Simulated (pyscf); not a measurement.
This saddle point was located with ωB97X-D3(BJ)/def2-SVP in PySCF.

```xyz
5

Cl    -0.5870    -0.8705    -0.5151
Al     1.0777     0.6419    -0.6046
H      1.4499     1.2106     0.8247
H      1.0650     1.4697    -1.9533
H     -2.0683    -0.6904    -0.2922
```
Charge 0, spin multiplicity 2.

Surface: doublet, charge 0. Lowest wavenumbers (cm⁻¹): 1639i, 320, 332, 461, 517.

**Question.** Name the species on either side of this saddle.

**Answer.** H₂Al–Cl + H atom (H•) <-> hydrogen chloride (HCl) + AlH₂•, an atom transfer read from left to right: Al–Cl broken and Cl–H formed. At CCSD(T)/def2-TZVPP + ΔMP2(QZVPP) it lies +21.6 kcal/mol from the left side and +6.3 kcal/mol from the right (each side as separated species at their lowest minima found). On the product side the descent ends in a complex, 7.3 kcal/mol under the separated species and 11.7 kcal/mol under the saddle at ωB97X-D3(BJ)/def2-TZVP. At ωB97X-D3(BJ) the barrier from the zero used here is 24.3 kcal/mol. The same reactants have a lower exit, to [HAl–Cl]• + H₂ (barrier +3.4 kcal/mol at ωB97M-D3(BJ), against +22.4 kcal/mol here). One saddle was located; it need not be the lowest between these sides. The angle at the transferred Cl is 131°. The CCSD(T) − MP2 part came from the unnamed code, without density fitting, on the same reference.
